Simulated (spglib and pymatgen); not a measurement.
Cs₂H₆Pt: one structure

```cif
data_H24Cs8Pt4
_chemical_formula_sum 'Cs8 H24 Pt4'
_space_group_name_H-M_alt 'Fm-3m'
_space_group_IT_number 225
_space_group_name_Hall '-F 4 2 3'
_cell_length_a 8.97235
_cell_length_b 8.97235
_cell_length_c 8.97235
_cell_angle_alpha 90.000
_cell_angle_beta 90.000
_cell_angle_gamma 90.000
loop_
_atom_site_label
_atom_site_type_symbol
_atom_site_symmetry_multiplicity
_atom_site_Wyckoff_symbol
_atom_site_fract_x
_atom_site_fract_y
_atom_site_fract_z
_atom_site_occupancy
Cs1 Cs 8 c 0.25000 0.25000 0.25000 1
H1 H 24 e 0.00000 0.00000 0.18314 1
Pt1 Pt 4 a 0.00000 0.00000 0.00000 1
```

Task: List the strongest reflections for Cu Kα1 radiation (λ = 1.54056 Å).

Result: Simulated powder pattern, Cu Kα1, λ = 1.54056 Å (kinematic, ideal powder, no thermal factors, no anomalous dispersion; the 30 strongest lines at most, above 1 %, up to 2θ = 90°):

```json
[
 {"2θ (°)": "17.10", "I/Imax (%)": "41", "hkl": "(111)"},
 {"2θ (°)": "19.77", "I/Imax (%)": "2.3", "hkl": "(200)"},
 {"2θ (°)": "28.11", "I/Imax (%)": "100", "hkl": "(220)"},
 {"2θ (°)": "33.09", "I/Imax (%)": "24", "hkl": "(311)"},
 {"2θ (°)": "40.17", "I/Imax (%)": "20", "hkl": "(400)"},
 {"2θ (°)": "43.95", "I/Imax (%)": "11", "hkl": "(331)"},
 {"2θ (°)": "49.74", "I/Imax (%)": "41", "hkl": "(422)"},
 {"2θ (°)": "52.99", "I/Imax (%)": "8.8", "hkl": "(511)+(333)"},
 {"2θ (°)": "58.11", "I/Imax (%)": "13", "hkl": "(440)"},
 {"2θ (°)": "61.05", "I/Imax (%)": "8.7", "hkl": "(531)"},
 {"2θ (°)": "65.77", "I/Imax (%)": "18", "hkl": "(620)"},
 {"2θ (°)": "68.52", "I/Imax (%)": "3.0", "hkl": "(533)"},
 {"2θ (°)": "73.00", "I/Imax (%)": "4.5", "hkl": "(444)"},
 {"2θ (°)": "75.63", "I/Imax (%)": "4.8", "hkl": "(551)+(711)"},
 {"2θ (°)": "79.95", "I/Imax (%)": "21", "hkl": "(642)"},
 {"2θ (°)": "82.51", "I/Imax (%)": "5.7", "hkl": "(731)+(553)"},
 {"2θ (°)": "86.76", "I/Imax (%)": "2.2", "hkl": "(800)"},
 {"2θ (°)": "89.29", "I/Imax (%)": "1.6", "hkl": "(733)"}
]
```

Coordinates from mp-643243 of the Materials Project (computed, not measured). By spglib and pymatgen, symprec 0.01 Å.
